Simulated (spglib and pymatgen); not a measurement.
```cif
data_Fe2La4Ni2O12
_chemical_formula_sum 'La4 Fe2 Ni2 O12'
_space_group_name_H-M_alt 'P21/c'
_space_group_IT_number 14
_space_group_name_Hall '-P 2ybc'
_cell_length_a 5.57549
_cell_length_b 5.54964
_cell_length_c 9.63057
_cell_angle_alpha 90.000
_cell_angle_beta 125.232
_cell_angle_gamma 90.000
loop_
_atom_site_label
_atom_site_type_symbol
_atom_site_symmetry_multiplicity
_atom_site_Wyckoff_symbol
_atom_site_fract_x
_atom_site_fract_y
_atom_site_fract_z
_atom_site_occupancy
La1 La 4 e 0.24355 0.97143 0.25032 1
Fe1 Fe 2 c 0.00000 0.00000 0.50000 1
Ni1 Ni 2 b 0.50000 0.50000 0.50000 1
O1 O 4 e 0.67572 0.01310 0.25305 1
O2 O 4 e 0.82385 0.22430 0.04209 1
O3 O 4 e 0.23273 0.21903 0.45848 1
```

Task: Decompose the zone-centre vibrations into irreducible representations and say which are IR or Raman active.

Result: Point group 2/m, 20 atoms in the primitive cell, 60 modes. Γ = 12Ag + 12Bg + 18Au + 18Bu. Acoustic: Au + 2Bu. IR active: 17Au + 16Bu. Raman active: 12Ag + 12Bg. Silent: none. (Labels as in phonopy's character tables, standard setting.)

The structure is the DFT-relaxed one (GGA, GGA+U or r2SCAN) of Materials Project entry mp-1223335. By spglib and pymatgen, symprec 0.01 Å.
